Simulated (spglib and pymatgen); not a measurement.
# Er₆InCo₂ in Immm

Space group Immm (No. 71); a = 9.338 Å, b = 9.505 Å, c = 9.830 Å, α = 90.00°, β = 90.00°, γ = 90.00°

```csv
atom,site,symmetry,x,y,z
Er,8n,..m,0.2896,0.1867,0.0000
Er,8m,.m.,0.3004,0.0000,0.3154
Er,8l,m..,0.0000,0.2136,0.2296
In,2c,mmm,0.0000,0.0000,0.5000
In,2a,mmm,0.0000,0.0000,0.0000
Co,4j,mm2,0.5000,0.0000,0.1107
Co,4g,m2m,0.0000,0.3820,0.0000
```

Q: How many optical modes are there at Γ, of which symmetry, and which show in IR and Raman spectra?

A: Point group mmm, 18 atoms in the primitive cell, 54 modes. Γ = 8Ag + 5B1g + 5B2g + 6B3g + 3Au + 9B1u + 9B2u + 9B3u. Acoustic: B1u + B2u + B3u. IR active: 8B1u + 8B2u + 8B3u. Raman active: 8Ag + 5B1g + 5B2g + 6B3g. Silent: 3Au. (Labels as in phonopy's character tables, standard setting.)

Structure: Materials Project mp-1213258, relaxed with DFT. Analysis: spglib and pymatgen, 0.01 Å.
